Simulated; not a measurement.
# A self-consistent single point of VI3 (Pm-3m, 4 atoms in the cell) with the unnamed code

Method of the run: PBE (plane waves, PAW; the unnamed code).

Input as run:

Input for the unnamed code:
```yaml
# VI3
crystal:
  lattice:
    - [5.232831, 0.000000, 0.000000]
    - [0.000000, 5.232831, 0.000000]
    - [0.000000, 0.000000, 5.232831]
  atoms:
    - { symbol: V, position_ang: [0.000000, 0.000000, 0.000000], spin: 2.0 }
    - { symbol: I, position_ang: [2.616416, 0.000000, 0.000000] }
    - { symbol: I, position_ang: [0.000000, 0.000000, 2.616416] }
    - { symbol: I, position_ang: [0.000000, 2.616416, 0.000000] }
kpoints:
  mp_grid:
    grid: [4, 4, 4]
hamiltonian:
  xc: pbe
  pseudopotentials:
    kind: paw
magnetization:
  spin_polarized: true
scf:
  occupations:
    method: gaussian
    width: 0.1 eV
output:
  forces: true
  eigenvalues: true
  stress: true
```

Output (repeated stretches shortened):

```
WARN basis.ecutwfc = 420 eV, the default
WARN dft: RAYON_NUM_THREADS=1 ignored (pool sized by the plan → 1); use --threads N
Pseudopotentials: kind: paw
Pseudopotential: V, paw, valence charge 13
Pseudopotential: I, paw, valence charge 17
Crystal: 4 atoms, lattice volume = 143.288 Å³
Basis set: ecut = 420 eV, 2801 PW (Γ), exchange–correlation on 72×72×72 points (8 copies of the dense FFT grid, shifted against one another)
Bands: 40, of which v1, the nominal top of the filled ones, is band 32 counted from 1 (31 counted from 0)
Symmetry: 48 space group operations
Space group: Pm-3m (ITA 221), of the structure as read, at distance tolerance 5.2e-5 Å
Magnetic group: BNS 221.92 (UNI 1594), of the structure as read, at distance tolerance 5.2e-5 Å
k-points: 10 of 64
Initial density: superposition of atomic densities (chi_scale 0.1, normalization cell, long waves kept (reshape's long-wave potential 0.00 eV rms))
Starting moments: Σ|m| = 2 μB on 1 of 4 sites
Initial wavefunctions: pseudopotential atomic-orbital guess
Eigensolver: davidson
Functional: x = pbe(κ = 0.804, μ = 0.2195149727645171), c = pbe(β = 0.06672455060314922)
SCF iter   1: F=—  HF=-25450.680943 eV  |F-HF|=—  |Δ(HF+E_count)|=         —  Δρ=4.66e-2 (↑4.66e-2 ↓1.32e-2)  dr2=8.52e0  dr2_m=4.89e-1  M=2.375 μB ∫|m|=2.808 μB  β_m=0.30  ethr=3.10e-3  ⟨swp⟩=8.8  Hψ=3532  notcnv=0
Mixer restart at iter 1: flushing history
all-band conjugate gradients solve this SCF's bands
preconditioner: auto → Resta (q_TF=auto, 2.385 Å⁻¹)
spin=Collinear: Resta preconditioning applied to the charge; magnetization (m = ρ↑ − ρ↓) channel mixes plain (no charge-response kernel on spin).
SCF iter   2: F=—  HF=-25451.354915 eV  |F-HF|=—  |Δ(HF+E_count)|=   6.74e-1  Δρ=1.16e-2 (↑1.16e-2 ↓8.41e-3)  dr2=1.34e0  dr2_m=1.97e-2  M=2.202 μB ∫|m|=2.394 μB  β_m=0.36  ethr=3.10e-3  ⟨swp⟩=3.3  Hψ=1482  notcnv=0  defer=48
preconditioner: auto → none
SCF iter   3: F=—  HF=-25451.349010 eV  |F-HF|=—  |Δ(HF+E_count)|=   5.90e-3  Δρ=1.02e-2 (↑1.02e-2 ↓4.08e-3)  dr2=7.63e-2  dr2_m=4.73e-2  M=2.005 μB ∫|m|=2.162 μB  β_m=0.49  ethr=2.09e-3  ⟨swp⟩=3.0  Hψ=1241  notcnv=0  defer=47
SCF iter   4: F=—  HF=-25451.292012 eV  |F-HF|=—  |Δ(HF+E_count)|=   5.70e-2  Δρ=3.68e-3 (↑3.68e-3 ↓1.67e-3)  dr2=5.74e-3  dr2_m=7.43e-3  M=2.019 μB ∫|m|=2.187 μB  β_m=0.66  ethr=1.19e-4  ⟨swp⟩=2.0  Hψ=1315  notcnv=0  defer=46
SCF iter   5: F=—  HF=-25451.292590 eV  |F-HF|=—  |Δ(HF+E_count)|=   5.78e-4  Δρ=1.14e-3 (↑1.14e-3 ↓3.22e-4)  dr2=1.96e-3  dr2_m=5.46e-4  M=2.041 μB ∫|m|=2.212 μB  β_m=0.76  ethr=8.97e-6  ⟨swp⟩=2.0  Hψ=1525  notcnv=0  defer=46
SCF iter   6: F=—  HF=-25451.293466 eV  |F-HF|=—  |Δ(HF+E_count)|=   8.76e-4  Δρ=2.10e-4 (↑2.10e-4 ↓7.39e-5)  dr2=4.83e-5  dr2_m=1.93e-5  M=2.039 μB ∫|m|=2.206 μB  β_m=0.74  ethr=3.06e-6  ⟨swp⟩=2.1  Hψ=1420  notcnv=0  defer=46
SCF iter   7: F=—  HF=-25451.293385 eV  |F-HF|=—  |Δ(HF+E_count)|=   8.15e-5  Δρ=1.59e-4 (↑1.59e-4 ↓2.62e-5)  dr2=5.73e-5  dr2_m=9.04e-6  M=2.039 μB ∫|m|=2.205 μB  β_m=0.82  ethr=7.55e-8  ⟨swp⟩=2.0  Hψ=1457  notcnv=0  defer=46
SCF iter   8: F=—  HF=-25451.293400 eV  |F-HF|=—  |Δ(HF+E_count)|=   1.53e-5  Δρ=3.77e-5 (↑3.77e-5 ↓7.04e-6)  dr2=7.73e-7  dr2_m=4.43e-7  M=2.040 μB ∫|m|=2.206 μB  β_m=0.87  ethr=7.55e-8  ⟨swp⟩=2.0  Hψ=1036  notcnv=0  defer=46
SCF iter   9: F=—  HF=-25451.293400 eV  |F-HF|=—  |Δ(HF+E_count)|=   3.01e-7  Δρ=3.83e-6 (↑3.83e-6 ↓3.36e-6)  dr2=7.18e-8  dr2_m=4.03e-9  M=2.041 μB ∫|m|=2.206 μB  β_m=0.92  ethr=1.21e-9  ⟨swp⟩=2.0  Hψ=1450  notcnv=0  defer=46
SCF iter  10: F=—  HF=-25451.293400 eV  |F-HF|=—  |Δ(HF+E_count)|=   5.30e-9  Δρ=5.36e-6 (↑5.36e-6 ↓5.94e-7)  dr2=5.85e-8  dr2_m=9.10e-9  M=2.040 μB ∫|m|=2.205 μB  β_m=0.86  ethr=1.12e-10  ⟨swp⟩=2.2  Hψ=1388  notcnv=0  defer=46
SCF iter  11: F=—  HF=-25451.293400 eV  |F-HF|=—  |Δ(HF+E_count)|=  4.40e-10  Δρ=1.98e-6 (↑1.98e-6 ↓2.31e-7)  dr2=7.13e-9  dr2_m=1.50e-9  M=2.040 μB ∫|m|=2.205 μB  β_m=0.93  ethr=9.14e-11  ⟨swp⟩=1.6  Hψ=842  notcnv=0  defer=46
SCF iter  12: F=-25451.293400 eV  HF=-25451.293400 eV  |F-HF|=7.93e-10  |Δ(HF+E_count)|=  4.18e-10  Δρ=6.64e-7 (↑6.64e-7 ↓8.62e-8)  dr2=8.82e-10  dr2_m=1.31e-10  M=2.040 μB ∫|m|=2.205 μB  ethr=1.11e-11  ⟨swp⟩=10.4  Hψ=3202  notcnv=0
SCF 1 converged in 12 iterations: F = -25451.293400 eV  dr2 = 8.82e-10
SCF converged after 12 iterations
Magnetization: 2.0405 μB (33.0202 up, 30.9798 down)
Absolute magnetization: 2.2047 μB (∫|ρ↑−ρ↓|, with the PAW one-centre terms)
Spin contamination: 0.1042 ħ² per cell (⟨S²⟩ above its minimum at these occupations)
Per-site moments (μB) at R_I (Å): [(1.8180612661574262, 1.07927139375), (-0.01870948816230354, 1.07927139375), (-0.01870948816230256, 1.07927139375), (-0.01870948816230258, 1.07927139375)]
Free energy (F): -25451.293400 eV
Harris-Foulkes:  -25451.293400 eV  (|F-HF|=7.93e-10)
Internal energy: -25451.265322 eV  (E = F + TS)
E sigma→0 (E₀):  -25451.279361 eV
Entropy (-TS):   -0.028078 eV (-7.019 meV/atom)
Fermi energy:    6.425652 eV
--- Per-component energies (eV) ---
  E_band       = -1423.313691
  E_kinetic    = 907.658361
  E_local      = -8700.161961  (includes V_loc(G=0)·N_el)
  E_nonlocal   = -312.494714
  E_hartree    = 4343.184414
  E_xc         = -514.945810
  E_vxc        = -551.635137  (∫ρ·V_xc dr)
  E_paw        = -15565.344039  (= ΣΔE_a)
  E_vpaw       = -1453.050706  (= ΣTr[D̂ρ^β])
  E_aug_tail   = 0.000357  (compensation charges beyond the density's cutoff)
  E_ewald      = -5609.161930
  E_smearing   = -0.028078  (= −TS)
  E_closure    = -0.000000  (closes the sum)
  Σ components = -25451.293400   (vs F -25451.293400, Δ=0.00e0)
--- Forces (eV/Å), atoms counted from 1 ---
  atom   1  V     -0.00000000    -0.00000000    -0.00000000
   [... zero for the other atoms too ...]
  max |Σ_I F_I| component: 3.51e-29 eV/Å
--- Stress (GPa, compression-positive) ---
        7.279350       0.000000       0.000000
        0.000000       7.279350       0.000000
        0.000000       0.000000       7.279350
  P = ⅓ Tr σ = 7.2794 GPa (72.794 kbar)
  The stress holds the Pulay correction. Without it, at fixed plane waves, as pw.x and ABINIT print it: P = 7.2575 GPa
--- Band table (eV; the first three rows and the last of 20) ---
  k-point 0 ↑: bands = ["-58.8785", "-38.5616", "-38.5601", "-38.5601", "-38.5029", "-38.5029", "-38.5029", "-38.4957", "-38.4957", "-38.4957", "-38.3855", "-38.3855", "-38.3841", "-38.3841", "-38.3841", "-38.3823", "-32.7688", "-32.7688", [...]
  k-point 1 ↑: bands = ["-58.8785", "-38.5632", "-38.5610", "-38.5601", "-38.5029", "-38.5019", "-38.5019", "-38.4968", "-38.4968", "-38.4957", "-38.3855", "-38.3851", "-38.3841", "-38.3841", "-38.3841", "-38.3827", "-32.7686", "-32.7686", [...]
  k-point 2 ↑: bands = ["-58.8784", "-38.5656", "-38.5611", "-38.5601", "-38.5029", "-38.4994", "-38.4994", "-38.4993", "-38.4993", "-38.4957", "-38.3855", "-38.3844", "-38.3841", "-38.3841", "-38.3841", "-38.3833", "-32.7684", "-32.7684", [...]
  k-point 9 ↓: bands = ["-56.9928", "-38.5727", "-38.5727", "-38.5727", "-38.5067", "-38.5067", "-38.5067", "-38.5055", "-38.5055", "-38.5055", "-38.3846", "-38.3837", "-38.3837", "-38.3837", "-38.3831", "-38.3831", "-30.8991", "-30.8991", [...]
```

The run converged in 12 iterations.

The starting cell was generated: these elements placed on a structure prototype, without a prior relaxation; it need not be a known phase or ordering of this composition. Its lattice was rescaled by a random factor within 2.5 % of one. Spin-orbit coupling is off. With one magnetic atom in the cell only a parallel order is possible. With a pressure of about 7 GPa the cell is away from its equilibrium volume at this level. The unnamed code's pressure includes its estimate of the finite-basis (Pulay) stress.
